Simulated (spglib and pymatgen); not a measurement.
Simulated powder pattern, Cu Kα, λ = 1.54184 Å (kinematic, ideal powder, no thermal factors, no anomalous dispersion; the 14 strongest lines at most, above 1 %, up to 2θ = 90°):

| 2θ (°) | I/Imax (%) |
|---|---|
| 11.14 | 16 |
| 16.78 | 33 |
| 20.18 | 21 |
| 28.10 | 100 |
| 29.27 | 88 |
| 41.02 | 49 |
| 51.19 | 35 |
| 51.91 | 16 |
| 55.18 | 24 |
| 60.71 | 16 |
| 68.20 | 15 |
| 71.60 | 11 |
| 83.34 | 9.4 |
| 88.61 | 8.0 |

Problem. To which candidate does the pattern belong?
(A) K2RbTmV2O8, P-3m1 (No. 164), a = b = 5.9725 Å, c = 7.8118 Å, α = β = 90.00°, γ = 120.00°
(B) K2RbSmV2O8, P-3m1 (No. 164), a = b = 6.1020 Å, c = 7.9453 Å, α = β = 90.00°, γ = 120.00°
(C) K2RbYV2O8, P-3m1 (No. 164), a = b = 6.0414 Å, c = 7.8546 Å, α = β = 90.00°, γ = 120.00°
(D) K2RbLuV2O8, P-3m1 (No. 164), a = b = 5.9636 Å, c = 7.7689 Å, α = β = 90.00°, γ = 120.00°

Solution. B, K2RbSmV2O8, P-3m1 (No. 164), a = b = 6.1020 Å, c = 7.9453 Å, α = β = 90.00°, γ = 120.00°

Other candidates: K2RbLuV2O8, DFT-relaxed, Materials Project mp-1211699; K2RbYV2O8, DFT-relaxed, Materials Project mp-1211701; K2RbTmV2O8, DFT-relaxed, Materials Project mp-1211717.

Coordinates from mp-1211767 of the Materials Project (computed, not measured). Analysis: spglib and pymatgen, 0.01 Å.
